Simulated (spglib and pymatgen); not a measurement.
# Ti₃InN: a form to analyse

```cif
data_InNTi3
_chemical_formula_sum 'Ti3 In1 N1'
_space_group_name_H-M_alt 'Pm-3m'
_space_group_IT_number 221
_space_group_name_Hall '-P 4 2 3'
_cell_length_a 4.18788
_cell_length_b 4.18788
_cell_length_c 4.18788
_cell_angle_alpha 90.000
_cell_angle_beta 90.000
_cell_angle_gamma 90.000
loop_
_atom_site_label
_atom_site_type_symbol
_atom_site_symmetry_multiplicity
_atom_site_Wyckoff_symbol
_atom_site_fract_x
_atom_site_fract_y
_atom_site_fract_z
_atom_site_occupancy
Ti1 Ti 3 c 0.00000 0.50000 0.50000 1
In1 In 1 a 0.00000 0.00000 0.00000 1
N1 N 1 b 0.50000 0.50000 0.50000 1
```

### Question
List the strongest reflections for Cu Kα radiation (λ = 1.54184 Å).

### Answer
Simulated powder pattern, Cu Kα, λ = 1.54184 Å (kinematic, ideal powder, no thermal factors, no anomalous dispersion; the 30 strongest lines at most, above 1 %, up to 2θ = 90°):

```
2θ (°)  d (Å)  I/Imax (%)          hkl
------  -----  ----------  -----------
21.22   4.188          14        (100)
30.18   2.961          30        (110)
37.19   2.418         100        (111)
43.21   2.094          59        (200)
48.61   1.873         8.0        (210)
53.60   1.710          12        (211)
62.75   1.481          35        (220)
67.04   1.396         4.1  (221)+(300)
71.20   1.324         4.8        (310)
75.26   1.263          34        (311)
79.24   1.209          11        (222)
83.17   1.162         1.9        (320)
87.07   1.119         5.8        (321)
```

Structure: Materials Project mp-21233, relaxed with DFT. By spglib and pymatgen, symprec 0.01 Å.
